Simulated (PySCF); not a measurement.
Gas-phase reaction: SnF4 + HCl = SnHCl + 2 F2

Method: PySCF energies plus ideal-gas RRHO corrections (1 bar). † marks an energy on the PBE0/def2-TZVP geometry and frequencies; other levels use their own. CCSD(T) freezes the core. All species are closed-shell singlets. Sn: scalar-relativistic def2 core potential, no spin-orbit coupling. SnHCl: computed as isolated molecules; such fragments, hydroxides, amides, oligomers or adducts are transient or little studied in the gas. CCSD(T) isn't extrapolated to the basis-set limit.

```
level               ΔH°(298 K), kJ
------------------  --------------
CCSD(T)/def2-SVP†                …
HF/def2-TZVP†                 1252
PBE0/def2-TZVP                   …
ωB97M-V/def2-TZVP†            1169
ωB97X-V/def2-TZVP†            1181
```

Problem. Some entries are withheld; supply them.

Solution. 
- CCSD(T)/def2-SVP†, ΔH°(298 K), kJ: 1128
- PBE0/def2-TZVP, ΔH°(298 K), kJ: 1151
